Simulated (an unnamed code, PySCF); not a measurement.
This triplet is an excited state, 0.70 eV above the relaxed singlet at the level frozen-core CCSD(T)/cc-pVDZ // B3LYP-D3(BJ)/def2-TZVP (unnamed code).

B3LYP has the VWN-RPA correlation part, as in Gaussian. 

**CH₆GeSi, SMILES `[CH3][Ge][SiH3]` (excited triplet) (charge 0, multiplicity 3)**

Calculation: B3LYP-D3(BJ)/def2-TZVP (PySCF).

| Item | Result |
|---|---|
| highest occupied spin orbital | -4.77 eV |
| dipole moment | 0.178 e·Å |
| total energy | -2408.2512 Ha |
| cost | around 2.0 core-minutes (rough) |

Bonds (Å): C1–Ge2 1.997, C1–H4 1.089, C1–H5 1.090, C1–H6 1.090, Ge2–Si3 2.388, Si3–H7 1.486, Si3–H8 1.480, Si3–H9 1.486. Angles (°): Ge2–C1–H4 109.5, Ge2–C1–H5 109.5, Ge2–C1–H6 109.5, H4–C1–H5 109.2, H4–C1–H6 109.2, H5–C1–H6 110.0, C1–Ge2–Si3 122.0, Ge2–Si3–H7 111.7, Ge2–Si3–H8 106.8, Ge2–Si3–H9 111.7, H7–Si3–H8 109.2, H7–Si3–H9 108.1, H8–Si3–H9 109.2.
Charge 0, spin multiplicity 3.
